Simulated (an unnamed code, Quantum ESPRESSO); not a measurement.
# 2H-TaOS, 1 layer in an electric field, part 2 of 5

Aim: how 2H-TaOS, 1 layer screens a field along its normal, and what the field does to its bands.

Quantum ESPRESSO 7.5; plane-wave DFT, PBE, PseudoDojo norm-conserving pseudopotentials; geometry and cross-check by the unnamed code with PAW datasets.

So far: Starting point; Relaxation with the unnamed code.

## 3. SCF with pw.x: no field

The zero-field run is the reference. tefield and dipfield are on already, so that all runs share k-points and boundary.

Level of this step: plane-wave DFT, PBE, PseudoDojo norm-conserving pseudopotentials (Quantum ESPRESSO 7.5).

f0.in

```
&control
  prefix = 'f0'
  outdir = './out'
  pseudo_dir = './pseudo'
  calculation = 'scf'
  tprnfor = .true.
  tefield = .true.
  dipfield = .true.
/
&system
  ibrav = 0
  nat = 3
  ntyp = 3
  ecutwfc = 72
  ecutrho = 288
  occupations = 'smearing'
  smearing = 'fd'
  degauss = 0.004
  edir = 3
  emaxpos = 0.97
  eopreg = 0.04
  eamp = 0.0
/
&electrons
  conv_thr = 1e-09
  mixing_beta = 0.4
  electron_maxstep = 120
  mixing_mode = 'plain'
/
ATOMIC_SPECIES
  S   32.0600  S.dojo-sr-pbe-0.4.1-standard.upf
  Ta  180.9479  Ta.dojo-sr-pbe-0.4.1-standard.upf
  O   15.9990  O.dojo-sr-pbe-0.4.1-standard.upf
CELL_PARAMETERS angstrom
  3.15143943594393 0.00000000000000 -0.00000000000000
  -1.57571971797196 2.72922661001554 -0.00000000000000
  -0.00000000000000 -0.00000000000000 20.06817680820000
ATOMIC_POSITIONS crystal
  S   0.333333333333 0.666666666667 0.432088101186
  Ta  -0.000000000000 -0.000000000000 0.514795725410
  O   0.333333333333 0.666666666667 0.568349381903
K_POINTS automatic
  12 12 1 0 0 0
```

Started as:

```console
OMP_NUM_THREADS=1 mpirun -n 4 pw.x -nk 4 -in f0.in > f0.out
```

The log of the run:

```text
Program PWSCF v.7.5 starts
[citation notice left out]

     Parallel version (MPI & OpenMP), running on       4 processor cores
     Number of MPI processes:                 4
     Threads/MPI process:                     1

     MPI processes distributed on     1 nodes
[...]
Current dimensions of program PWSCF are:
     Max number of different atomic species (ntypx) = 10
     Max number of k-points (npk) =  40000
     Max angular momentum in pseudopotentials (lmaxx) =  4
     Presently no symmetry can be used with electric field

     K-points division:     npool     =       4
     Subspace diagonalization in iterative solution of the eigenvalue problem:
     a serial algorithm will be used

     G-vector sticks info
     --------------------
     sticks:   dense  smooth     PW     G-vecs:    dense   smooth      PW
     Sum         703     703    223                95983    95983   17017

     Using Slab Decomposition

     bravais-lattice index     =            0
     lattice parameter (alat)  =       5.9554  a.u.
     unit-cell volume          =    1164.8046 (a.u.)^3
     number of atoms/cell      =            3
     number of atomic types    =            3
     number of electrons       =        25.00
     number of Kohn-Sham states=           17
     kinetic-energy cutoff     =      72.0000  Ry
     charge density cutoff     =     288.0000  Ry
     scf convergence threshold =      1.0E-09
     mixing beta               =       0.4000
     number of iterations used =            8  plain     mixing
     Exchange-correlation= PBE
                           (   1   4   3   4   0   0   0)

     celldm(1)=   5.955357  celldm(2)=   0.000000  celldm(3)=   0.000000
     celldm(4)=   0.000000  celldm(5)=   0.000000  celldm(6)=   0.000000

     crystal axes: (cart. coord. in units of alat)
               a(1) = (   1.000000   0.000000  -0.000000 )
               a(2) = (  -0.500000   0.866025  -0.000000 )
               a(3) = (  -0.000000  -0.000000   6.367940 )

     reciprocal axes: (cart. coord. in units 2 pi/alat)
               b(1) = (  1.000000  0.577350  0.000000 )
               b(2) = (  0.000000  1.154701  0.000000 )
               b(3) = (  0.000000  0.000000  0.157037 )

     PseudoPot. # 1 for S  read from file:
     ./pseudo/S.dojo-sr-pbe-0.4.1-standard.upf
     Pseudo is Norm-conserving + core correction, Zval =  6.0
     Generated using ONCVPSP code by D. R. Hamann
     Using radial grid of 1146 points,  6 beta functions with:
                l(1) =   0
                l(2) =   0
                l(3) =   1
                l(4) =   1
                l(5) =   2
                l(6) =   2

     PseudoPot. # 2 for Ta read from file:
     ./pseudo/Ta.dojo-sr-pbe-0.4.1-standard.upf
     Pseudo is Norm-conserving + core correction, Zval = 13.0
     Generated using ONCVPSP code by D. R. Hamann
     Using radial grid of 1450 points,  8 beta functions with:
                l(1) =   0
                l(2) =   0
                l(3) =   1
                l(4) =   1
                l(5) =   2
                l(6) =   2
                l(7) =   3
                l(8) =   3

     PseudoPot. # 3 for O  read from file:
     ./pseudo/O.dojo-sr-pbe-0.4.1-standard.upf
     Pseudo is Norm-conserving + core correction, Zval =  6.0
     Generated using ONCVPSP code by D. R. Hamann
     Using radial grid of  936 points,  5 beta functions with:
                l(1) =   0
                l(2) =   0
                l(3) =   1
                l(4) =   1
                l(5) =   2

     atomic species   valence    mass     pseudopotential
     S                 6.00    32.06000     S ( 1.00)
     Ta               13.00   180.94790     Ta( 1.00)
     O                 6.00    15.99900     O ( 1.00)

     No symmetry found

   Cartesian axes

     site n.     atom                  positions (alat units)
         1        S      tau(   1) = (  -0.0000000   0.5773503   2.7515110  )
         2        Ta     tau(   2) = (   0.0000000  -0.0000000   3.2781882  )
         3        O      tau(   3) = (  -0.0000000   0.5773503   3.6192147  )

     number of k points=    74  Fermi-Dirac smearing, width (Ry)=  0.0040
                       cart. coord. in units 2pi/alat
        k(    1) = (   0.0000000   0.0000000   0.0000000), wk =   0.0138889
        k(    2) = (   0.0000000   0.0962250   0.0000000), wk =   0.0277778
        k(    3) = (   0.0000000   0.1924501   0.0000000), wk =   0.0277778
        k(    4) = (   0.0000000   0.2886751   0.0000000), wk =   0.0277778
        k(    5) = (   0.0000000   0.3849002   0.0000000), wk =   0.0277778
        k(    6) = (   0.0000000   0.4811252   0.0000000), wk =   0.0277778
        k(    7) = (   0.0000000  -0.5773503   0.0000000), wk =   0.0138889
        k(    8) = (   0.0833333   0.0481125   0.0000000), wk =   0.0277778
        k(    9) = (   0.0833333   0.1443376   0.0000000), wk =   0.0277778
        k(   10) = (   0.0833333   0.2405626   0.0000000), wk =   0.0277778
[...]
k(   74) = (  -0.5000000  -0.8660254   0.0000000), wk =   0.0138889

     Dense  grid:    95983 G-vectors     FFT dimensions: (  36,  36, 216)

     Check: negative core charge=   -0.000001

     Initial potential from superposition of free atoms

     starting charge      24.9990, renormalised to      25.0000

     negative rho (up, down):  3.198E-05 0.000E+00

     Adding external electric field

     Computed dipole along edir(3) :
        Dipole                0.0002 Ry au,          0.0004 Debye
        Dipole field          0.0000 Ry au,

        Potential amp.       -0.0001 Ry
        Total length         36.4064 bohr

     Starting wfcs are   18 randomized atomic wfcs

     Self-consistent Calculation

     iteration #  1     ecut=    72.00 Ry     beta= 0.40
     Davidson diagonalization with overlap
     ethr =  1.00E-02,  avg # of iterations =  2.3

     negative rho (up, down):  1.091E-06 0.000E+00

     Adding external electric field

     Computed dipole along edir(3) :
        Dipole               -0.1830 Ry au,         -0.4650 Debye
        Dipole field         -0.0020 Ry au,

        Potential amp.        0.1437 Ry
        Total length         36.4064 bohr

     total energy              =    -185.37950622 Ry
     estimated scf accuracy    <       0.56225656 Ry

     iteration #  2     ecut=    72.00 Ry     beta= 0.40
[...]
negative rho (up, down):  5.859E-07 0.000E+00

[...]
Dipole                0.1830 Ry au,          0.4651 Debye
[...]
total energy              =    -185.44374393 Ry
     estimated scf accuracy    <       0.53434626 Ry

     iteration #  3     ecut=    72.00 Ry     beta= 0.40
[...]
negative rho (up, down):  3.541E-07 0.000E+00

[...]
Dipole               -0.0477 Ry au,         -0.1211 Debye
[...]
total energy              =    -185.52750606 Ry
     estimated scf accuracy    <       0.25283442 Ry

     iteration #  4     ecut=    72.00 Ry     beta= 0.40
[...]
negative rho (up, down):  7.453E-08 0.000E+00

[...]
Dipole               -0.0350 Ry au,         -0.0890 Debye
[...]
total energy              =    -185.55200289 Ry
     estimated scf accuracy    <       0.01883136 Ry

     iteration #  5     ecut=    72.00 Ry     beta= 0.40
[...]
Dipole               -0.0195 Ry au,         -0.0497 Debye
[...]
total energy              =    -185.55395183 Ry
     estimated scf accuracy    <       0.00172925 Ry

     iteration #  6     ecut=    72.00 Ry     beta= 0.40
[...]
Dipole               -0.0151 Ry au,         -0.0384 Debye
[...]
total energy              =    -185.55410775 Ry
     estimated scf accuracy    <       0.00025886 Ry

     iteration #  7     ecut=    72.00 Ry     beta= 0.40
[...]
Dipole               -0.0154 Ry au,         -0.0390 Debye
[...]
total energy              =    -185.55415572 Ry
     estimated scf accuracy    <       0.00001490 Ry

     iteration #  8     ecut=    72.00 Ry     beta= 0.40
[...]
Dipole               -0.0155 Ry au,         -0.0394 Debye
[...]
total energy              =    -185.55415963 Ry
     estimated scf accuracy    <       0.00000269 Ry

     iteration #  9     ecut=    72.00 Ry     beta= 0.40
[...]
Dipole               -0.0156 Ry au,         -0.0395 Debye
[...]
total energy              =    -185.55416018 Ry
     estimated scf accuracy    <       0.00000007 Ry

     iteration # 10     ecut=    72.00 Ry     beta= 0.40
[...]
Dipole               -0.0156 Ry au,         -0.0396 Debye
[...]
total energy              =    -185.55416020 Ry
     estimated scf accuracy    <       0.00000005 Ry

     iteration # 11     ecut=    72.00 Ry     beta= 0.40
[...]
Dipole               -0.0155 Ry au,         -0.0395 Debye
[...]
total energy              =    -185.55416021 Ry
     estimated scf accuracy    <          7.3E-09 Ry

     iteration # 12     ecut=    72.00 Ry     beta= 0.40
[...]
Dipole               -0.0154 Ry au,         -0.0393 Debye
[...]
End of self-consistent calculation

          k = 0.0000 0.0000 0.0000 ( 11851 PWs)   bands (ev):

   -69.8381 -36.3926 -36.0933 -36.0933 -20.4558 -15.0121  -7.6841  -6.3693
    -6.3693  -3.9167  -2.6335  -2.6335   0.0372   2.1955   2.1956   2.2711
     2.2711

          k = 0.0000 0.0962 0.0000 ( 11918 PWs)   bands (ev):

   -69.8361 -36.3852 -36.1328 -36.1017 -20.4145 -14.9474  -7.5755  -6.5062
    -6.3200  -3.8675  -2.9465  -2.7281  -0.0993   1.9623   2.1153   2.1245
     2.5206

          k = 0.0000 0.1925 0.0000 ( 11968 PWs)   bands (ev):

   -69.8305 -36.3660 -36.2383 -36.1244 -20.3091 -14.7552  -7.3176  -6.7651
    -6.2053  -4.0720  -3.3833  -2.9228  -0.5956   1.7356   2.0579   2.2894
     3.0233

          k = 0.0000 0.2887 0.0000 ( 11992 PWs)   bands (ev):

   -69.8228 -36.3915 -36.3272 -36.1554 -20.1827 -14.4506  -7.3382  -6.6458
    -6.1037  -4.8591  -3.4055  -3.0651  -1.2156   1.6993   2.0976   2.6557
     3.5843

          k = 0.0000 0.3849 0.0000 ( 12022 PWs)   bands (ev):

   -69.8152 -36.5255 -36.3036 -36.1861 -20.0760 -14.0850  -7.5805  -6.3145
    -6.0705  -5.6274  -3.3849  -3.0950  -1.6092   1.8511   2.2947   2.9261
     4.0191

          k = 0.0000 0.4811 0.0000 ( 12040 PWs)   bands (ev):

   -69.8095 -36.6246 -36.2830 -36.2085 -20.0101 -13.7659  -7.7668  -6.3764
    -6.0865  -5.9318  -3.3577  -3.0649  -1.6555   2.0688   2.5901   2.9512
     4.2310

[...]
the Fermi energy is    -1.4042 ev

!    total energy              =    -185.55416021 Ry
     estimated scf accuracy    <          7.7E-10 Ry
     smearing contrib. (-TS)   =      -0.00249216 Ry
     internal energy E=F+TS    =    -185.55166804 Ry

     The total energy is F=E-TS. E is the sum of the following terms:
     one-electron contribution =   -1105.16334933 Ry
     hartree contribution      =     552.37911832 Ry
     xc contribution           =     -44.28375269 Ry
     ewald contribution        =     411.51631308 Ry
     electric field correction =       0.00000257 Ry

     convergence has been achieved in  12 iterations

     Forces acting on atoms (cartesian axes, Ry/au):

     atom    1 type  1   force =     0.00000001   -0.00000001    0.00080353
     atom    2 type  2   force =    -0.00000002    0.00000002    0.00168747
     atom    3 type  3   force =     0.00000001   -0.00000001   -0.00249100

     Total force =     0.003114     Total SCF correction =     0.000123

[...]
=------------------------------------------------------------------------------=
   JOB DONE.
=------------------------------------------------------------------------------=
[key lines of the parts left out:]
Dipole field         -0.0002 Ry au,
```

Read from the output:

```
free energy             : -2524.5930 eV
energy at zero smearing : -2524.5760 eV
Fermi energy            : -1.404 eV
dipole along the normal : -0.008182 e·Å
```

The run needed 12 iterations to bring the estimated error under 1e-09 Ry; the largest force on any atom, held or free, is 0.06 eV/Å.

## 4. Electrostatic potential

The vacuum level is read from the electrostatic potential (plot_num = 11), averaged over planes.

f0.pot.in

```
&inputpp
  prefix = 'f0'
  outdir = './out'
  filplot = 'f0.pot.dat'
  plot_num = 11
/
```

Started as:

```console
OMP_NUM_THREADS=1 mpirun -n 4 pp.x -in f0.pot.in > f0.pot.out
```

Numbers from this step:

* work function of the upper face: 5.986 eV
* slope of the potential above: 8.58e-6 eV/Å
* upper vacuum line continued to the top atoms, over the Fermi level: 5.986 eV
* work function of the lower face: 5.814 eV
* slope of the potential below: -1.08e-5 eV/Å
* lower vacuum line continued to the bottom atoms, over the Fermi level: 5.814 eV

The vacuum is flat to 0.1 meV/Å, so its level is well defined. Inside the slab the curve depends on the local part of the pseudopotentials; only the vacuum level has a meaning of its own.

[end of part 2 of 5]

[Logs are printed without paths, hosts, clocks, repeated set-up lines and the standing remarks that a program may print on its own settings, such as how far it seeks lower states.]

[Hosts, paths, dates, database ids (printed as entryN), source tags and the programs' standing remarks are cut or masked in the printed files.]

[Maps of the electrostatic potential energy from the unnamed code leave out the sawtooth potential of an applied field or a dipole correction, so their vacuum need not be flat; planar profiles and work functions include it.]
